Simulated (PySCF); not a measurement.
Gas-phase reaction: 3 Si3O3 + 3 H2O = c-Si3H6 + 6 SiO2

Computed with PySCF (xtb for GFN2) and rigid-rotor harmonic-oscillator thermochemistry at 1 bar. † marks an energy on the PBE0/def2-TZVP geometry and frequencies; other levels use their own. MP2 freezes the core. 6-31G* has spherical d functions here. All species are closed-shell singlets. Si3O3, c-Si3H6: computed as isolated molecules; such fragments, hydroxides, amides, oligomers or adducts are transient or little studied in the gas. MP2 isn't extrapolated to the basis-set limit; its ΔH°(298 K) is 1422.9 kJ in def2-SVP and 1432.6 kJ in def2-TZVPP. The harmonic model lacks anharmonicity and excited electronic states, which grow with temperature; levels with a mode under 35 cm⁻¹ are left out. Soft modes under 120 cm⁻¹ make the harmonic entropy rough for Si3O3.

```tsv
level	ΔE electronic, kJ	ΔH°(298 K), kJ	ΔS°(298 K), J/K	ΔG°(1600 K), kJ
GFN2-xTB	-21	-42	135	-252
HF/6-31G*	1952	1910	142	1685
HF/def2-TZVP†	1944	1901	138	1676
MP2/def2-SVP†	1466	1423	138	1198
MP2/def2-TZVPP†	1476	1433	138	1207
PBE/def2-TZVP†	1383	1339	138	1114
PBE0/def2-QZVP†	1625	1582	138	1357
PBE0/def2-TZVP	1588	1544	138	1319
LDA/def2-TZVP†	1606	1563	138	1338
ωB97X-V/def2-TZVP†	1640	1596	138	1371
```
ΔH° is lowest at GFN2-xTB and highest at HF/6-31G*. No reference value is set beside these.
